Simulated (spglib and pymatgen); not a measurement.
**Li3SmBi2: a form to analyse**

Input:

```cif
data_Bi2Li3Sm
_chemical_formula_sum 'Li3 Sm1 Bi2'
_space_group_name_H-M_alt 'P 1'
_space_group_IT_number 1
_cell_length_a 4.67079
_cell_length_b 4.67079
_cell_length_c 7.41031
_cell_angle_alpha 90.000
_cell_angle_beta 90.000
_cell_angle_gamma 120.000
loop_
_space_group_symop_operation_xyz
  'x, y, z'
loop_
_atom_site_label
_atom_site_type_symbol
_atom_site_fract_x
_atom_site_fract_y
_atom_site_fract_z
_atom_site_occupancy
Li1 Li 0.66667 0.33333 0.64771 1
Li2 Li 0.33333 0.66667 0.35229 1
Li3 Li 0.00000 0.00000 0.50000 1
Sm1 Sm 0.00000 0.00000 0.00000 1
Bi1 Bi 0.66667 0.33333 0.25128 1
Bi2 Bi 0.33333 0.66667 0.74872 1
```

**Question.** Find the space group, the conventional cell and the occupied Wyckoff positions.

**Answer.** Trigonal, point group -3m, Pearson symbol hP6; the primitive cell holds 6 atoms. Sites, in one of the equivalent choices of origin:

Space group P-3m1 (No. 164); a = 4.6708 Å, b = 4.6708 Å, c = 7.4103 Å, α = 90.00°, β = 90.00°, γ = 120.00°

| atom | site | symmetry | x | y | z |
|---|---|---|---|---|---|
| Li | 2d | 3m. | 0.3333 | 0.6667 | 0.3523 |
| Li | 1b | -3m. | 0.0000 | 0.0000 | 0.5000 |
| Sm | 1a | -3m. | 0.0000 | 0.0000 | 0.0000 |
| Bi | 2d | 3m. | 0.6667 | 0.3333 | 0.2513 |

Structure: Materials Project mp-1018780, relaxed with DFT. By spglib and pymatgen, symprec 0.01 Å.
